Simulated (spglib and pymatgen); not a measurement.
Simulated powder pattern, Cu Kα1, λ = 1.54056 Å (kinematic, ideal powder, no thermal factors, no anomalous dispersion; the 14 strongest lines at most, above 1 %, up to 2θ = 90°):

| 2θ (°) | I/Imax (%) |
|---|---|
| 14.34 | 100 |
| 16.93 | 20 |
| 17.02 | 22 |
| 28.92 | 14 |
| 33.01 | 16 |
| 33.05 | 100 |
| 33.15 | 51 |
| 41.82 | 15 |
| 41.88 | 43 |
| 41.92 | 22 |
| 52.40 | 15 |
| 52.72 | 31 |
| 53.87 | 28 |
| 54.10 | 14 |

Which structure gives this pattern?
(A) TiCl3, C2/m (No. 12), a = 5.9979 Å, b = 10.4683 Å, c = 6.1699 Å, α = γ = 90.00°, β = 90.17°
(B) Ti3Si, P4₂/n, origin choice 1 (No. 86), a = b = 10.1294 Å, c = 5.0678 Å, α = β = γ = 90.00°
(C) CuCl, P6₃mc (No. 186), a = b = 3.7811 Å, c = 6.2172 Å, α = β = 90.00°, γ = 120.00°
(D) TiAl3, Pm-3m (No. 221), a = b = c = 3.9557 Å, α = β = γ = 90.00°

A, TiCl3, C2/m (No. 12), a = 5.9979 Å, b = 10.4683 Å, c = 6.1699 Å, α = γ = 90.00°, β = 90.17°

Other candidates: CuCl, DFT-relaxed, Materials Project mp-1184046; Ti3Si, DFT-relaxed, Materials Project mp-980420; TiAl3, DFT-relaxed, Materials Project mp-998981.

Structure: Materials Project mp-2036706, relaxed with DFT. Analysis: spglib and pymatgen, 0.01 Å.
